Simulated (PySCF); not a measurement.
C4H14AlN, triplet, at a GFN2-xTB geometry (such geometries of metal compounds can be far from the true shape) (a higher spin typed on purpose: for a closed-shell molecule this is an excited state). Base run: TPSS/3-21G in PySCF.

The PySCF input:
```python
from pyscf import gto, scf, dft

mol = gto.M(
    atom='''
Al    1.265225   -0.097680    1.350691
H     0.962691   -1.683637    1.248548
H     2.765998   -0.444134    0.621534
H     2.335810    1.114305    0.531482
C    -1.983199   -0.400321    0.867847
C    -1.165899   -0.699061   -0.377841
N     0.032661    0.132665   -0.482539
C     0.851029   -0.353100   -1.580086
C    -0.311103    1.527713   -0.698752
H    -1.301457   -0.367831    1.724639
H    -2.509036    0.548486    0.795599
H    -2.716320   -1.187008    1.024064
H    -0.822742   -1.734132   -0.321021
H    -1.784767   -0.587761   -1.282144
H     1.194612   -1.358632   -1.340033
H     1.723953    0.286861   -1.689805
H     0.297358   -0.374786   -2.525899
H    -0.926758    1.661264   -1.595918
H    -0.847407    1.912030    0.167110
H     0.606544    2.104780   -0.806377
''',
    basis='3-21g',
    charge=0,
    spin=2,
    verbose=5,
)

mf = dft.UKS(mol)
mf.xc = 'tpss'
mf.kernel()
mf.analyze()
```

Each row names what was changed in the base input (with any setting that the change needs).

```tsv
change	E (Eh)	HOMO (eV)	dipole (D)	<S^2>	core-seconds (rough)	outcome
base	-455.44020	-3.19	5.20	2.006	60	converged
functional = revpbe	-455.23381	-2.90	5.21	2.003	30	converged
functional = mn15	-454.50110	-3.88	5.16	2.003	50	converged
functional = r2scan	-455.19352	-3.23	5.22	2.008	40	converged
functional = pbe0	-454.99145	-3.93	5.17	2.006	30	converged
functional = camb3lyp	-455.23044	-5.06	5.12	2.009	50	converged
functional = wb97x_v	-	-	-	-	-	cut at the time limit
functional = b3lyp	-455.39099	-3.70	5.10	2.007	30	converged
functional = lc_wpbe	-455.14826	-6.35	5.23	2.010	60	converged
functional = bhandhlyp	-455.21734	-4.79	5.07	2.013	20	converged
functional = pbe0; dispersion = d4	-455.00691	-3.93	5.17	2.006	30	converged
functional = m06	-455.26023	-3.68	5.06	2.005	50	converged
functional = pw91,pw91	-455.23797	-2.95	5.19	2.003	30	converged
```

Absolute energies of different levels of theory aren't comparable as measures of quality.

Open shells are given as the SCF converged; they aren't shown to be the lowest states, and a large step between rows can be another state.
